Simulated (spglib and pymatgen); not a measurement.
Simulated powder pattern, Cu Kα, λ = 1.54184 Å (kinematic, ideal powder, no thermal factors, no anomalous dispersion; the 14 strongest lines at most, above 1 %, up to 2θ = 90°):

```csv
2θ (°),I/Imax (%)
26.50,1.1
36.72,1.7
36.79,68
40.30,100
52.95,2.4
53.01,24
63.33,5.7
66.22,1.2
68.63,43
75.54,14
76.49,2.7
78.26,8.0
87.10,10.0
89.76,12
```

Problem. Which structure gives this pattern?
A) HfPt, Cmcm (No. 63), a = 3.3697 Å, b = 10.3203 Å, c = 4.2631 Å, α = β = γ = 90.00°
B) Ge2Pt, Pnnm (No. 58), a = 5.7411 Å, b = 6.2216 Å, c = 2.9888 Å, α = β = γ = 90.00°
C) Hf2Pt3, I4/mmm (No. 139), a = b = 3.4550 Å, c = 14.6861 Å, α = β = γ = 90.00°
D) K2Pt, Fm-3m (No. 225), a = b = c = 7.5629 Å, α = β = γ = 90.00°

Solution. C, Hf2Pt3, I4/mmm (No. 139), a = b = 3.4550 Å, c = 14.6861 Å, α = β = γ = 90.00°

Other candidates: Ge2Pt, DFT-relaxed, Materials Project mp-1543; HfPt, DFT-relaxed, Materials Project mp-1007691; K2Pt, DFT-relaxed, Materials Project mp-1062676.

The structure is the DFT-relaxed one (GGA, GGA+U or r2SCAN) of Materials Project entry mp-1070103. Worked out with spglib and pymatgen to 0.01 Å.
